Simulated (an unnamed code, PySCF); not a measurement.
Species: AlF₂, net charge -1, singlet state. 
Geometry from a B3LYP-D3(BJ)/def2-TZVP (unnamed code) optimisation:
```xyz
3

Al     0.6155    -0.0611    -0.1731
F     -0.5876     1.0596    -0.7422
F     -0.3015    -0.9714     0.9922
```
Charge -1, spin multiplicity 1.

Total electronic energies in hartree. Correlated levels leave the core frozen unless marked. No spin-orbit coupling. No relativistic terms. Basis-set limits of correlation are two-point, X^-3; Hartree-Fock from the larger set. The bracket is a focal-point correction in the basis named.

The Hartree-Fock reference is unstable (checked in the largest basis), which strains HF and MP2. 

| level | program | energy (Eh) |
|---|---|---|
| HF/aug-cc-pV(T+d)Z | unnamed code | -441.04668 |
| HF/cc-pV(Q+d)Z | unnamed code | -441.06131 |
| HF-D4/def2-TZVPD | PySCF + dftd4 | -441.05754 |
| RI-HF/aug-cc-pV(T+d)Z | unnamed code | -441.04662 |
| RI-HF/cc-pV(T+d)Z | unnamed code | -441.03467 |
| BLYP-D3(BJ)/def2-TZVPD | unnamed code + dftd3 | -442.39923 |
| revPBE/def2-TZVPD | unnamed code | -442.27279 |
| TPSS-D3(BJ)/def2-TZVPD | PySCF + dftd3 | -442.42277 |
| B3LYP-D3(BJ)/def2-TZVPD | unnamed code + dftd3 | -442.42590 |
| PBE0/6-31G* | unnamed code | -441.94493 |
| PBE0-D3(BJ)/def2-TZVPD | unnamed code + dftd3 | -442.08938 |
| PBE0/def2-TZVP | unnamed code | -442.08048 |
| r2SCAN0-D4/def2-TZVPD | unnamed code + dftd4 | -442.25091 |
| HSE06-D3(BJ)/def2-TZVPD | unnamed code + dftd3 | -442.07501 |
| CAM-B3LYP/def2-TZVPD | unnamed code | -442.36497 |
| MP2/6-31G | unnamed code | -441.15574 |
| MP2/6-31G* | unnamed code | -441.32794 |
| MP2/cc-pV(T+d)Z | unnamed code | -441.62469 |
| SCS-MP2/cc-pV(T+d)Z | unnamed code | -441.61079 |
| SCS-MP2/cc-pVTZ | unnamed code | -441.60771 |
| SCS-MP2/cc-pV(Q+d)Z | unnamed code | -441.69709 |
| RI-MP2/CBS(aug-cc-pV(T+d)Z,aug-cc-pV(Q+d)Z)+[CCSD(T)-MP2]/aug-cc-pV(D+d)Z | unnamed code | -441.7758 |
| CCSD(T)/CBS(aug-cc-pV(T+d)Z,aug-cc-pV(Q+d)Z) | unnamed code | -441.7734 |

Totals of different functionals don't rank their quality; only differences between species are comparable.
